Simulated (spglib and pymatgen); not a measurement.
```cif
data_Yb
_chemical_formula_sum 'Yb1'
_space_group_name_H-M_alt 'P 1'
_space_group_IT_number 1
_cell_length_a 3.72648
_cell_length_b 3.72648
_cell_length_c 3.72648
_cell_angle_alpha 109.471
_cell_angle_beta 109.471
_cell_angle_gamma 109.471
loop_
_space_group_symop_operation_xyz
  'x, y, z'
loop_
_atom_site_label
_atom_site_type_symbol
_atom_site_fract_x
_atom_site_fract_y
_atom_site_fract_z
_atom_site_occupancy
Yb1 Yb 0.00000 0.00000 0.00000 1
```

Find the space group, the conventional cell and the occupied Wyckoff positions.

Cubic, point group m-3m, Pearson symbol cI2, bcc (W type) structure; the primitive cell holds 1 atom. Sites, in one of the equivalent choices of origin:

Space group Im-3m (No. 229); a = b = c = 4.3030 Å, α = β = γ = 90.00°

```
atom  site  symmetry       x       y       z
----  ----  --------  ------  ------  ------
Yb      2a      m-3m  0.0000  0.0000  0.0000
```

Structure: Materials Project mp-71, relaxed with DFT. Analysis: spglib and pymatgen, 0.01 Å.
